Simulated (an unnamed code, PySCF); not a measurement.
C₂H₄BF₃, SMILES FC(BC)(F)F. Atoms are numbered in the order given.

```xyz
10

B      0.7068    -0.3609     0.9434
C     -0.0514    -0.1010    -0.4426
F     -1.1213     0.7185    -0.3606
F     -0.4760    -1.2289    -1.0476
F      0.8403     0.4990    -1.2767
H      1.4897    -1.2781     0.9414
C      0.4030     0.5153     2.1761
H     -0.0212     1.5035     1.9451
H      1.2179     0.5896     2.9098
H     -0.4118    -0.0472     2.6850
```
Charge 0, spin multiplicity 1.

Geometry optimised at r2SCAN-D4/def2-SVP. This is a generated structure with no PubChem entry under its InChIKey; it may be hypothetical.

Two levels are set side by side: PBE-D3(BJ)/def2-SVP (unnamed code) and r2SCAN-D4/def2-SVP (unnamed code). Each level has its own optimised geometry; the coordinates shown are those of the second. Frequencies come from the Hessian of PySCF at each geometry. Differences are taken from unrounded values.

```
quantity                            r2SCAN-D4
----------------------------------  ---------
mean bond length (Å)                    1.302
bond B1–C2 (Å)                          1.601
bond B1–C7 (Å)                          1.543
bond C2–F3 (Å)                          1.350
bond C2–F4 (Å)                          1.349
bond C2–F5 (Å)                          1.360
bond B1–H6 (Å)                          1.206
bond C7–H8 (Å)                          1.100
bond C7–H9 (Å)                          1.099
bond C7–H10 (Å)                         1.113
highest harmonic wavenumber (cm⁻¹)       3171
mean harmonic wavenumber (cm⁻¹)          1145
zero-point energy (kcal/mol)            39.30
```

What does PBE-D3(BJ) give, and how far is it from r2SCAN-D4? (An estimate is asked for; the answer gives what the named calculation found.)


| quantity | PBE-D3(BJ) | PBE-D3(BJ) minus r2SCAN-D4 |
|---|---|---|
| mean bond length (Å) | 1.310 | 0.008 |
| bond B1–C2 (Å) | 1.605 | 0.004 |
| bond B1–C7 (Å) | 1.547 | 0.004 |
| bond C2–F3 (Å) | 1.359 | 0.009 |
| bond C2–F4 (Å) | 1.358 | 0.009 |
| bond C2–F5 (Å) | 1.371 | 0.011 |
| bond B1–H6 (Å) | 1.215 | 0.009 |
| bond C7–H8 (Å) | 1.107 | 0.007 |
| bond C7–H9 (Å) | 1.107 | 0.008 |
| bond C7–H10 (Å) | 1.121 | 0.008 |
| highest harmonic wavenumber (cm⁻¹) | 3102 | -70 |
| mean harmonic wavenumber (cm⁻¹) | 1115 | -31 |
| zero-point energy (kcal/mol) | 38.25 | -1.05 |
